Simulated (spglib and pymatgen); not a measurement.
## La2(WO4)3 in C2/c

```cif
data_La8O48W12
_chemical_formula_sum 'La8 W12 O48'
_space_group_name_H-M_alt 'C2/c'
_space_group_IT_number 15
_space_group_name_Hall '-C 2yc'
_cell_length_a 7.92237
_cell_length_b 11.83757
_cell_length_c 11.70736
_cell_angle_alpha 90.000
_cell_angle_beta 109.514
_cell_angle_gamma 90.000
loop_
_atom_site_label
_atom_site_type_symbol
_atom_site_symmetry_multiplicity
_atom_site_Wyckoff_symbol
_atom_site_fract_x
_atom_site_fract_y
_atom_site_fract_z
_atom_site_occupancy
La1 La 8 f 0.18140 0.12640 0.09630 1
W1 W 8 f 0.15300 0.64630 0.04530 1
W2 W 4 e 0.00000 0.11770 0.75000 1
O1 O 8 f 0.11710 0.21230 0.42780 1
O2 O 8 f 0.42960 0.19900 0.03780 1
O3 O 8 f 0.27900 0.07760 0.30970 1
O4 O 8 f 0.30860 0.29530 0.22010 1
O5 O 8 f 0.36400 0.03790 0.56040 1
O6 O 8 f 0.01280 0.04020 0.88650 1
```

Task: Decompose the zone-centre vibrations into irreducible representations and say which are IR or Raman active.

Result: Point group 2/m, 34 atoms in the primitive cell, 102 modes. Γ = 25Ag + 26Bg + 25Au + 26Bu. Acoustic: Au + 2Bu. IR active: 24Au + 24Bu. Raman active: 25Ag + 26Bg. Silent: none. (Labels as in phonopy's character tables, standard setting.)

Task: Can this crystal be polar, piezoelectric or chiral, and how many independent tensor components has it?

Result: 
* **Point group**: 2/m
* **Centre of inversion**: yes
* **Chiral (Sohncke) group**: no
* **Spontaneous polarisation**: forbidden
* **Dielectric tensor**: 4 independent; non-zero ε11, ε22, ε33, ε13
* **Piezoelectric tensor**: all zero
* **Elastic tensor**: 13 independent; non-zero C11, C12, C13, C15, C22, C23, C25, C33, C35, C44, C46, C55, C66

(Cartesian frame: b along y, a along x; Voigt indices.)

Structure: Materials Project mp-16808, relaxed with DFT. (spglib and pymatgen; tolerance 0.01 Å.)
